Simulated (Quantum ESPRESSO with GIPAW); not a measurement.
# Sr5Ca3F16: how Sr in place of Ca splits the 19F line

One ordered cell of 24 atoms, built on the structure of CaF2, with part of the sites taken by another element. Each F has 4 neighbours, n of them Sr and the rest Ca. The table gives each site's shielding less the mean over all F atoms of the cell; the macroscopic shape term cancels in that difference. The pure end compounds are not shown. GIPAW with PBEsol and plane-wave PAW files from pslibrary 1.0.0 recipes (Ca spn, F n, Sr spn), cutoffs 55 and 330 Ry, a 2×2×2 mesh in every shielding run (Quantum ESPRESSO with GIPAW, a patched development version), without spin-orbit coupling. Atoms and cell are relaxed in pw.x beforehand. The cell was built from an entry of the Crystallography Open Database, taken as a prototype, and need not be a stable phase.

The cell as used in the shielding run:

```xyz
24
Lattice="0.0000 5.6299 5.6299 5.6299 0.0000 5.6299 5.6214 5.6214 0.0085" Properties=species:S:1:pos:R:3 pbc="T T T"
Ca    0.0000    0.0000    0.0000
Ca    2.8149    0.0000    2.8149
Ca    0.0000    2.8149    2.8149
F     4.2167    4.2167    4.2281
F     7.0383    7.0383    4.1449
F     6.9910    4.1651    7.0837
F     9.9298    7.0383    7.0364
F     4.1651    6.9910    7.0837
F     7.0383    9.9298    7.0364
F     6.9910    6.9910    9.9096
F     9.8791    9.8791    9.8255
F     1.3722    1.3722    1.4427
F     4.2603    4.2603    1.3586
F     4.2130    1.3215    4.2319
F     7.0862    4.2603    4.1846
F     1.3215    4.2130    4.2319
F     4.2603    7.0862    4.1846
F     4.2130    4.2130    7.1234
F     7.0346    7.0346    7.0401
Sr    2.8107    2.8107    0.0042
Sr    5.6257    2.8107    2.8192
Sr    2.8107    5.6257    2.8192
Sr    2.8149    2.8149    5.6299
Sr    5.6257    5.6257    5.6341
```

| atom | like atoms | mean bond (Å) | n | σ_iso − mean, F (ppm) |
| --- | --- | --- | --- | --- |
| 11 | 2 | 2.436 | 1 | 13.0 |
| 5 | 6 | 2.437 | 2 | ? |
| 6 | 6 | 2.437 | 3 | -4.3 |
| 4 | 2 | 2.436 | 4 | -17.1 |

**Task.** Fit σ_iso − mean, F against x, the number n of Sr neighbours; judge whether a straight line is enough, and predict the withheld row (x = 2).

1. The 3 known rows give Σx = 8, Σy = -8.4, Σx² = 26 and Σxy = -68.3.

2. Slope b = (nΣxy − ΣxΣy)/(nΣx² − (Σx)²) = -9.8357 and intercept a = (Σy − bΣx)/n = 23.4286 ppm.

3. Residuals y − a − bx, in the order of the table: -0.6, +1.8, -1.2 ppm; r.m.s. 1.3 ppm, R² = 0.989. The line accounts for 99 % of the variance, with no residual over a tenth of the range, so it is enough for an estimate.

4. At x = 2, inside the fitted range, the line gives 3.8 ppm.

5. The run gives 5.7 ppm. The line misses by -1.9 ppm; that is within twice the r.m.s. of the fit.

On the line each Sr in place of Ca lowers the shielding by 9.8 ppm within this cell. As a check without any fit, the differences weighted by the numbers of like atoms sum to zero, which fixes the withheld value up to rounding. Semilocal functionals tend to put the empty d states of Ca too low, which overstates the deshielding of F next to it.

Wall times in the study that this comes from, which may hold more runs than are used here (PBEsol, Sr5Ca3F16, 24 atoms, k-mesh 2×2×2, cutoff 55 Ry), all on 4 MPI ranks of Arm Neoverse V1, shared host:

| program | run | wall time |
| --- | --- | --- |
| Quantum ESPRESSO's pw.x | cell relaxation | 18 min |
| Quantum ESPRESSO's pw.x | SCF | 2.3 min |
| Quantum ESPRESSO's gipaw.x | NMR shieldings | 28 min |

Each time is that of one step. Some steps read the files of earlier runs, which need not all be listed here.

[Logs are printed without paths, hosts, clocks, repeated set-up lines and the standing remarks that a program may print on its own settings, such as how far it seeks lower states.]

[Hosts, paths, dates, database ids (printed as entryN), source tags and the programs' standing remarks are cut or masked in the printed files.]

[This study's Quantum ESPRESSO runs used a patched development version (8.0dev).]
